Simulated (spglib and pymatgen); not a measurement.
Space group P4/mbm (No. 127); a = b = 6.7443 Å, c = 5.9786 Å, α = β = γ = 90.00°

| atom | site | symmetry | x | y | z |
|---|---|---|---|---|---|
| Ba | 2a | 4/m.. | 0.0000 | 0.0000 | 0.0000 |
| Sm | 4h | m.2m | 0.1745 | 0.3255 | 0.5000 |
| Pt | 2d | m.mm | 0.0000 | 0.5000 | 0.0000 |
| O | 2b | 4/m.. | 0.5000 | 0.5000 | 0.5000 |
| O | 8k | ..m | 0.3608 | 0.1392 | 0.2572 |

Problem. List the spots of the zero-order Laue zone for the beam along [101].

Solution. one of each Friedel pair, out to 0.63 1/Å (kinematic intensities, thin crystal, no double diffraction; above 0.5 % of the strongest):

```tsv
hkl	g (1/Å)	d (Å)	I (%)
1 1 -1	0.268	3.728	4.2
1 -1 -1	0.268	3.728	4.2
020	0.297	3.372	24
1 2 -1	0.371	2.693	43
1 -2 -1	0.371	2.693	43
2 0 -2	0.447	2.237	26
2 1 -2	0.471	2.123	64
2 -1 -2	0.471	2.123	64
1 3 -1	0.498	2.009	20
1 -3 -1	0.498	2.009	20
2 2 -2	0.536	1.864	100
2 -2 -2	0.536	1.864	100
040	0.593	1.686	6.5
1 4 -1	0.634	1.578	24
1 -4 -1	0.634	1.578	24
```

Structure: Materials Project mp-9757, relaxed with DFT. (spglib and pymatgen; tolerance 0.01 Å.)
